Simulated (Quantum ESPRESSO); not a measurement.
# Worked example: self-consistent single point of LiHg3 (I4/mmm, 4 atoms in the cell) in Quantum ESPRESSO

Computed with LDA (PZ), GBRV 1.5 ultrasoft (LDA) pseudopotentials (plane waves; Quantum ESPRESSO).

Input as run:

```fortran
&CONTROL
   calculation = 'scf',
   prefix = 'LiHg3',
   outdir = './tmp/',
   pseudo_dir = './',
   tprnfor = .true.,
   tstress = .true.,
/
&SYSTEM
   ibrav = 0,
   celldm(1) = 10.0460792807,
   nat = 4,
   ntyp = 2,
   ecutwfc = 40,
   ecutrho = 200,
   occupations = 'smearing',
   smearing = 'mp',
   degauss = 0.019992,
/
&ELECTRONS
   conv_thr = 1.0e-11,
/
ATOMIC_SPECIES
Li     6.9400  li_lda_v1.4.uspp.F.UPF
Hg   200.5920  hg_lda_v1.uspp.F.UPF
CELL_PARAMETERS {alat}
  -0.4297503512     0.4297503512     0.7941216980
   0.4297503512    -0.4297503512     0.7941216980
   0.4297503512     0.4297503512    -0.7941216980
ATOMIC_POSITIONS {crystal}
Li    0.0000000000    0.0000000000    0.0000000000
Hg    0.7500000000    0.2500000000    0.5000000000
Hg    0.2500000000    0.7500000000    0.5000000000
Hg    0.5000000000    0.5000000000    0.0000000000
K_POINTS {automatic}
10 10 10  1 1 1
```

Output (repeated stretches shortened):

```
     Message from routine setup:
     using ibrav=0 with symmetry is DISCOURAGED, use correct ibrav instead
     G-vector sticks info
     --------------------
     sticks:   dense  smooth     PW     G-vecs:    dense   smooth      PW
     Sum        1545    1249    389                28507    20345    3537

     bravais-lattice index     =            0
     lattice parameter (alat)  =      10.0461  a.u.
     unit-cell volume          =     594.7978 (a.u.)^3
     number of atoms/cell      =            4
     number of atomic types    =            2
     number of electrons       =        39.00
     number of Kohn-Sham states=           24
     kinetic-energy cutoff     =      40.0000  Ry
     charge density cutoff     =     200.0000  Ry
     scf convergence threshold =      1.0E-11
     mixing beta               =       0.7000
     number of iterations used =            8  plain     mixing
     Exchange-correlation= SLA  PZ   NOGX NOGC
                           (   1   1   0   0   0   0   0)

     crystal axes: (cart. coord. in units of alat)
               a(1) = (  -0.429750   0.429750   0.794122 )
               a(2) = (   0.429750  -0.429750   0.794122 )
               a(3) = (   0.429750   0.429750  -0.794122 )

     reciprocal axes: (cart. coord. in units 2 pi/alat)
               b(1) = (  0.000000  1.163466  0.629626 )
               b(2) = (  1.163466  0.000000  0.629626 )
               b(3) = (  1.163466  1.163466  0.000000 )

     ./li_lda_v1.4.uspp.F.UPF
     Pseudo is Ultrasoft, Zval =  3.0
     Using radial grid of  751 points,  5 beta functions with:
     Q(r) pseudized with 10 coefficients,  rinner =    1.150   1.150   1.150

     ./hg_lda_v1.uspp.F.UPF
     Pseudo is Ultrasoft + core correction, Zval = 12.0
     Using radial grid of  985 points,  6 beta functions with:
     Q(r) pseudized with  8 coefficients,  rinner =    2.000   2.000   2.000
                                                       2.000   2.000

     atomic species   valence    mass     pseudopotential
     Li                3.00     6.94000     Li( 1.00)
     Hg               12.00   200.59200     Hg( 1.00)

     16 Sym. Ops., with inversion, found

   Cartesian axes

     site n.     atom                  positions (alat units)
         1        Li     tau(   1) = (   0.0000000   0.0000000   0.0000000  )
         2        Hg     tau(   2) = (   0.0000000   0.4297504   0.3970608  )
         3        Hg     tau(   3) = (   0.4297504   0.0000000   0.3970608  )
         4        Hg     tau(   4) = (   0.0000000   0.0000000   0.7941217  )

     number of k points=    99  Methfessel-Paxton smearing, width (Ry)=  0.0200
                       cart. coord. in units 2pi/alat
        k(    1) = (   0.1163466   0.1163466   0.0629626), wk =   0.0160000
        k(    2) = (   0.2326932   0.2326932   0.0629626), wk =   0.0160000
        k(    3) = (   0.3490399   0.3490399   0.0629626), wk =   0.0160000
   [... 96 lines left out ...]

     Dense  grid:    28507 G-vectors     FFT dimensions: (  45,  45,  45)

     Smooth grid:    20345 G-vectors     FFT dimensions: (  45,  45,  45)

     Initial potential from superposition of free atoms

     starting charge      38.5491, renormalised to      39.0000

     Self-consistent Calculation

     iteration #  1     ecut=    40.00 Ry     beta= 0.70
     Davidson diagonalization with overlap
     ethr =  1.00E-02,  avg # of iterations =  4.7

     Threshold (ethr) on eigenvalues was too large:
     Diagonalizing with lowered threshold

     Davidson diagonalization with overlap
     ethr =  8.42E-04,  avg # of iterations =  2.7

     total energy              =    -336.75372243 Ry
     estimated scf accuracy    <       0.32930916 Ry

     iteration #  2     ecut=    40.00 Ry     beta= 0.70
     Davidson diagonalization with overlap
     ethr =  8.44E-04,  avg # of iterations =  2.6

     total energy              =    -336.85291577 Ry
     estimated scf accuracy    <       0.27449751 Ry

     iteration #  3     ecut=    40.00 Ry     beta= 0.70
     Davidson diagonalization with overlap
     ethr =  7.04E-04,  avg # of iterations =  2.0

     total energy              =    -336.90586761 Ry
     estimated scf accuracy    <       0.00073555 Ry

   [... 7 blocks of this kind left out ...]

     iteration # 11     ecut=    40.00 Ry     beta= 0.70
     Davidson diagonalization with overlap
     ethr =  4.64E-13,  avg # of iterations =  2.3

     total energy              =    -336.90679765 Ry
     estimated scf accuracy    <          1.4E-11 Ry

     iteration # 12     ecut=    40.00 Ry     beta= 0.70
     Davidson diagonalization with overlap
     ethr =  1.00E-13,  avg # of iterations =  2.4

     End of self-consistent calculation

          k = 0.1163 0.1163 0.0630 (  2536 PWs)   bands (ev):

   -36.8151   0.6584   1.4904   1.5565   1.7080   1.8477   1.8791   2.0305
     2.0567   2.2382   2.6877   2.7949   2.9009   2.9948   3.0285   3.0333
     3.3447   8.6932   9.2326  10.6269  11.0441  11.4745  12.8997  13.1791

          k = 0.2327 0.2327 0.0630 (  2533 PWs)   bands (ev):

   -36.8151   1.0067   1.6503   1.7059   1.7220   1.8219   1.9146   2.0009
     2.1219   2.4355   2.6627   2.7180   2.8122   2.8639   2.8926   2.9201
     3.2888   7.8907   8.8451   9.9718  10.1735  10.9929  12.9275  13.7610

   [... 97 blocks of this kind left out ...]

     the Fermi energy is     9.2911 ev

!    total energy              =    -336.90679765 Ry
     estimated scf accuracy    <          2.0E-12 Ry
     smearing contrib. (-TS)   =      -0.00007822 Ry
     internal energy E=F+TS    =    -336.90671943 Ry

     The total energy is F=E-TS. E is the sum of the following terms:
     one-electron contribution =     -54.09715306 Ry
     hartree contribution      =      60.19838844 Ry
     xc contribution           =    -119.03336964 Ry
     ewald contribution        =    -223.97458517 Ry

     convergence has been achieved in  12 iterations

     Forces acting on atoms (cartesian axes, Ry/au):

     atom    1 type  1   force =     0.00000000    0.00000000    0.00000000
   [... zero for the other atoms too ...]

     Total force =     0.000000     Total SCF correction =     0.000000

          total   stress  (Ry/bohr**3)                   (kbar)     P=      -44.90
  -0.00029941  -0.00000000  -0.00000000          -44.04       -0.00       -0.00
  -0.00000000  -0.00029941  -0.00000000           -0.00      -44.04       -0.00
  -0.00000000  -0.00000000  -0.00031685           -0.00       -0.00      -46.61

   JOB DONE.
```

The run converged in 12 iterations.

The starting cell comes from a database of computed structures (which also holds hypothetical and non-ambient phases and stackings), without a prior relaxation at this level. With a pressure of about -4 GPa the cell is away from its equilibrium volume at this level.

Cost on one core of a shared machine: roughly 5 min.
